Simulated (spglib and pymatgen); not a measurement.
Space group Pmc2₁ (No. 26); a = 3.011 Å, b = 5.953 Å, c = 5.310 Å, α = 90.00°, β = 90.00°, γ = 90.00°

```csv
atom,site,symmetry,x,y,z
Mn,2a,m..,0.0000,0.4417,0.0065
Cr,2b,m..,0.5000,0.0508,0.9957
P,2b,m..,0.5000,0.3180,0.3129
P,2a,m..,0.0000,0.1932,0.6849
```

Task: Compute the powder pattern for Mo Kα radiation (λ = 0.71073 Å).

Result: Simulated powder pattern, Mo Kα, λ = 0.71073 Å (kinematic, ideal powder, no thermal factors, no anomalous dispersion; the 30 strongest lines at most, above 1 %, up to 2θ = 45°):

| 2θ (°) | d (Å) | I/Imax (%) | hkl |
|---|---|---|---|
| 10.29 | 3.963 | 5.2 | (011) |
| 13.71 | 2.976 | 11 | (020) |
| 15.20 | 2.687 | 63 | (110) |
| 15.38 | 2.655 | 21 | (002) |
| 15.73 | 2.596 | 16 | (021) |
| 17.05 | 2.397 | 36 | (111) |
| 20.56 | 1.991 | 11 | (102) |
| 20.66 | 1.981 | 53 | (022) |
| 20.83 | 1.966 | 59 | (121) |
| 21.69 | 1.888 | 100 | (112) |
| 22.04 | 1.859 | 36 | (031) |
| 24.18 | 1.697 | 20 | (013) |
| 24.77 | 1.657 | 29 | (130) |
| 25.84 | 1.589 | 4.0 | (032) |
| 27.31 | 1.505 | 25 | (200) |
| 28.72 | 1.433 | 4.1 | (041) |
| 31.05 | 1.328 | 6.0 | (004) |
| 31.21 | 1.321 | 5.1 | (033) |
| 31.49 | 1.309 | 4.2 | (202) |
| 31.88 | 1.294 | 13 | (141) |
| 34.09 | 1.212 | 5.6 | (024) |
| 34.49 | 1.199 | 20 | (222) |
| 34.74 | 1.190 | 15 | (114) |
| 35.37 | 1.170 | 14 | (231) |
| 35.62 | 1.162 | 8.9 | (051) |
| 36.79 | 1.126 | 10 | (213) |
| 38.97 | 1.065 | 26 | (143) |
| 43.97 | 0.949 | 7.3 | (125) |
| 44.22 | 0.944 | 4.1 | (224) |
| 44.62 | 0.936 | 4.3 | (321) |

The structure is the DFT-relaxed one (GGA, GGA+U or r2SCAN) of Materials Project entry mp-1221673. Analysis: spglib and pymatgen, 0.01 Å.
